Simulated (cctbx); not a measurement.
## A crystallographic session in cctbx: Yb2Mn3Sb3O14

Library: cctbx 2025.11.

## 1. Energy scan

run.py:

```python
from cctbx import adptbx, crystal, miller, xray
from cctbx.array_family import flex
from cctbx.eltbx import sasaki

cs = crystal.symmetry(unit_cell=(12.097, 7.381, 7.243, 90, 123.88, 90), space_group_symbol='Hall: -C 2y')  # C2/m
atoms = [  # label, site, U (iso, or U11 U22 U33 U12 U13 U23 in A^2), occupancy
    ("Yb1", (0.75, 0.75, 0), (0.0156, 0.0175, 0.0178, 0.0008, 0.0097, 0.0005), 1),
    ("Sb1", (0.25, 0.75, 0.5), (0.0195, 0.0236, 0.0216, -0.0039, 0.0141, -0.0024), 1),
    ("Sb2", (0, 0.5, 0), (0.0091, 0.0155, 0.0089, 0.0000, 0.0052, 0.0000), 1),
    ("Mn1", (0, 0, 0.5), (0.0192, 0.0217, 0.0130, 0.0000, 0.0070, 0.0000), 1),
    ("Mn2", (0, 0, 0), (0.0148, 0.0143, 0.0139, 0.0000, 0.0084, 0.0000), 1),
    ("Mn3", (0, 0.5, 0.5), (0.0168, 0.0290, 0.0214, 0.0000, 0.0094, 0.0000), 1),
    ("O1", (0.866, 0.303, 0.4059), (0.0443, 0.0398, 0.0318, -0.0141, 0.0249, -0.0059), 1),
    ("O2", (0.8741, 0.7026, 0.8153), (0.0291, 0.0172, 0.0270, 0.0006, 0.0207, -0.0020), 1),
    ("O3", (0.6741, 0.5, 0.4436), (0.0431, 0.0450, 0.0372, 0.0000, 0.0232, 0.0000), 1),
    ("O4", (0.0965, 0.5, 0.8534), (0.0296, 0.0323, 0.0314, 0.0000, 0.0120, 0.0000), 1),
    ("O5", (0.3773, 0.5, 0.1251), (0.0228, 0.0156, 0.0152, 0.0000, 0.0104, 0.0000), 1),
]
xs = xray.structure(crystal_symmetry=cs)
for label, site, u, occ in atoms:
    u = adptbx.u_cif_as_u_star(cs.unit_cell(), u) if isinstance(u, tuple) else u
    xs.add_scatterer(xray.scatterer(label, site=site, u=u, occupancy=occ))
hkl = [(3, 1, 0), (0, 2, 0), (1, 1, 0), (2, 2, 0)]
ms = miller.set(cs, flex.miller_index(hkl + [tuple(-v for v in h) for h in hkl]), anomalous_flag=True)
print("E (eV)    f'(Yb)   f''   " + "".join("%16s" % ("|F|" + " ".join(map(str, h))) for h in hkl))
for e in [8344, 8694, 8824, 8884, 8914, 8929, 8936, 8940, 8948, 8952, 8959, 8974, 9004, 9094, 9344]:
    xs.set_inelastic_form_factors(12398.42 / e, "sasaki")
    t = sasaki.table("Yb").at_ev(e)
    f = flex.abs(ms.structure_factors_from_scatterers(xs, algorithm="direct").f_calc().data())
    n = len(hkl)
    print("%7.0f %7.2f %6.2f  " % (e, t.fp(), t.fdp()) + "".join("%9.1f/%6.1f" % (f[k], f[k + n]) for k in range(n)))
```

```console
$ python run.py
```

```text
E (eV)    f'(Yb)   f''           |F|3 1 0        |F|0 2 0        |F|1 1 0        |F|2 2 0
   8344   -8.58   4.18       57.4/  57.4    185.2/ 185.2     63.9/  63.9    565.0/ 565.0
   8694  -10.46   3.91       57.1/  57.1    177.0/ 177.0     63.6/  63.6    558.5/ 558.5
   8824  -12.06   3.82       57.0/  57.0    170.5/ 170.5     63.6/  63.6    552.6/ 552.6
   8884  -13.45   3.78       57.0/  57.0    165.0/ 165.0     63.5/  63.5    547.3/ 547.3
   8914  -14.91   3.76       57.0/  57.0    159.2/ 159.2     63.5/  63.5    541.7/ 541.7
   8929  -16.38   3.75       57.0/  57.0    153.5/ 153.5     63.5/  63.5    536.1/ 536.1
   8936  -17.72   3.74       56.9/  56.9    148.3/ 148.3     63.5/  63.5    531.0/ 531.0
   8940  -19.17   3.74       56.9/  56.9    142.6/ 142.6     63.5/  63.5    525.5/ 525.5
   8948  -19.35  10.54       56.9/  56.9    146.2/ 146.2     63.5/  63.5    528.3/ 528.3
   8952  -17.79  10.53       56.9/  56.9    152.1/ 152.1     63.5/  63.5    534.2/ 534.2
   8959  -16.39  10.51       56.9/  56.9    157.4/ 157.4     63.5/  63.5    539.5/ 539.5
   8974  -14.86  10.47       56.9/  56.9    163.2/ 163.2     63.5/  63.5    545.3/ 545.3
   9004  -13.32  10.39       56.9/  56.9    168.9/ 168.9     63.5/  63.5    551.2/ 551.2
   9094  -11.38  10.17       56.9/  56.9    176.0/ 176.0     63.4/  63.4    558.5/ 558.5
   9344   -9.48   9.59       56.8/  56.8    182.5/ 182.5     63.3/  63.3    565.7/ 565.7
```

Run time: 0.24 s on 1 thread of AMD EPYC 7R13 Processor (Zen 3) (shared host), peak memory 0.07 GiB.

[Logs are printed without paths, hosts, clocks, repeated set-up lines and the standing remarks that a program may print on its own settings, such as how far it seeks lower states.]
